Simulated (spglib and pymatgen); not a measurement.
The cell below is in an arbitrary setting: basis, origin, orientation and order of atoms are not standard.

```
CELL_PARAMETERS angstrom
      3.81623   -14.60366    -6.52335
      3.95355     5.74044    -0.50717
      4.14141     9.77697     6.05125
ATOMIC_POSITIONS crystal
  Bi 0.18636 0.33374 0.43895
  Bi 0.35576 0.88654 0.18915
  Bi 0.59366 0.99734 0.94015
  Bi 0.75766 0.57784 0.66895
  Bi 0.78446 0.64244 0.95915
  Bi 0.94846 0.22294 0.68795
  Ca 0.27106 0.11014 0.31405
  O  0.57696 0.13664 0.22875
  O  0.10356 0.46234 0.64565
  O  0.68126 0.25884 0.52185
  O  0.90856 0.68984 0.92385
  O  0.54116 0.74174 0.83195
  O  0.41676 0.17244 0.28835
  O  0.03066 0.69954 0.25915
  O  0.19166 0.76814 0.92255
  O  0.35046 0.45214 0.70555
  O  0.91906 0.00274 0.58675
  O  0.62306 0.21754 0.04135
  O  0.00096 0.47854 0.79615
  O  0.51146 0.52074 0.36895
  O  0.43856 0.75794 0.98245
  O  0.86086 0.96144 0.10625
  O  0.63356 0.53044 0.70425
  O  0.12536 0.04784 0.33975
  O  0.17576 0.88364 0.12765
  O  0.96516 0.08364 0.39935
  O  0.36636 0.33664 0.50045
  P  0.50996 0.42784 0.28665
  P  0.03216 0.79244 0.34145
  P  0.52286 0.37994 0.95525
  P  0.01926 0.84034 0.67285
```

### Question
Reduce this cell to its standard setting and name the space group.

### Answer
Triclinic, point group -1, Pearson symbol aP31; the primitive cell holds 31 atoms. Sites, in one of the equivalent choices of origin:

Space group P-1 (No. 2); a = 6.9886 Å, b = 7.7034 Å, c = 9.3190 Å, α = 107.08°, β = 93.52°, γ = 112.48°

| atom | site | symmetry | x | y | z |
|---|---|---|---|---|---|
| Ca | 1c | -1 | 0.0000 | 0.5000 | 0.0000 |
| Bi | 2i | 1 | 0.1907 | 0.1965 | 0.6774 |
| Bi | 2i | 1 | 0.3360 | 0.6317 | 0.5134 |
| Bi | 2i | 1 | 0.4332 | 0.2904 | 0.0847 |
| P | 2i | 1 | 0.3408 | 0.8894 | 0.2518 |
| P | 2i | 1 | 0.9486 | 0.2337 | 0.2389 |
| O | 2i | 1 | 0.5520 | 0.5277 | 0.3625 |
| O | 2i | 1 | 0.8513 | 0.0009 | 0.1675 |
| O | 2i | 1 | 0.3459 | 0.8121 | 0.0794 |
| O | 2i | 1 | 0.7749 | 0.3145 | 0.2404 |
| O | 2i | 1 | 0.4827 | 0.1247 | 0.6480 |
| O | 2i | 1 | 0.1091 | 0.3286 | 0.1457 |
| O | 2i | 1 | 0.0537 | 0.2976 | 0.4102 |
| O | 2i | 1 | 0.3647 | 0.1088 | 0.3059 |
| O | 2i | 1 | 0.1206 | 0.7478 | 0.2701 |
| O | 2i | 1 | 0.6824 | 0.5911 | 0.0953 |

The structure is the DFT-relaxed one (GGA, GGA+U or r2SCAN) of Materials Project entry mp-556615. (spglib and pymatgen; tolerance 0.01 Å.)
